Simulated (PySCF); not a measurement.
Series: H2E=E'H2. All species are isolated molecules in the gas phase. One relaxed conformer stands for each flexible species; it need not be the lowest. Strings in code marks are SMILES.

Level of theory: CAM-B3LYP-D3(BJ)/def2-TZVP (PySCF). All candidates: neutral, multiplicity 1. Excitations are Tamm–Dancoff values on a coarser integration grid. The basis has no diffuse functions, so Rydberg states are missing or too high.

| Item | Value |
|---|---|
| T1 excitation (TDA) | 2.50 eV |
| hole reorganisation energy (four-point) | 0.331 eV |
| LUMO | -0.18 eV |

### Question
Identify which member has these values.
A) `C=[SiH2]`
B) `[CH2]=[GeH2]`
C) `[CH2]=[SnH2]`
D) `[SiH2]=[SiH2]`

### Answer
B, `[CH2]=[GeH2]`. The others give `[CH2]=[SnH2]`: 1.97 eV, 0.320 eV, -0.62 eV; `[SiH2]=[SiH2]`: 1.88 eV, 0.281 eV, -0.80 eV; `C=[SiH2]`: 2.72 eV, 0.316 eV, -0.14 eV
